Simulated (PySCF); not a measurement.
Ligands exchanged one at a time, Al H-SiH3. All species are isolated molecules in the gas phase. Strings in code marks are SMILES.

The dipole moment from two functionals at the same geometries (B3LYP-D3(BJ)/def2-TZVP), both in PySCF: PBE-D3(BJ)/def2-TZVP and B3LYP-D3(BJ)/def2-TZVP. B3LYP has the VWN-RPA correlation part, as in Gaussian. 

```json
[
 {"species": "0 of 3 H replaced by SiH3", "PBE-D3(BJ)/def2-TZVP (D)": "0.00"},
 {"species": "1 of 3 H replaced by SiH3 (`[AlH2][SiH3]`)", "PBE-D3(BJ)/def2-TZVP (D)": "0.22"},
 {"species": "2 of 3 H replaced by SiH3", "PBE-D3(BJ)/def2-TZVP (D)": "0.15"},
 {"species": "3 of 3 H replaced by SiH3 (`[Al]([SiH3])([SiH3])[SiH3]`)", "PBE-D3(BJ)/def2-TZVP (D)": "0.09"}
]
```

**Question.** What does B3LYP-D3(BJ)/def2-TZVP give for each?

**Answer.** 
- 0 of 3 H replaced by SiH3: 0.00
- 1 of 3 H replaced by SiH3 (`[AlH2][SiH3]`): 0.27
- 2 of 3 H replaced by SiH3: 0.19
- 3 of 3 H replaced by SiH3 (`[Al]([SiH3])([SiH3])[SiH3]`): 0.11
Over these rows, drawn at random from the members with no instability flagged (it was tested for open shells, ions and some series alone), PBE minus B3LYP-D3(BJ): mean -0.03 D, from -0.05 D to 0.00 D.
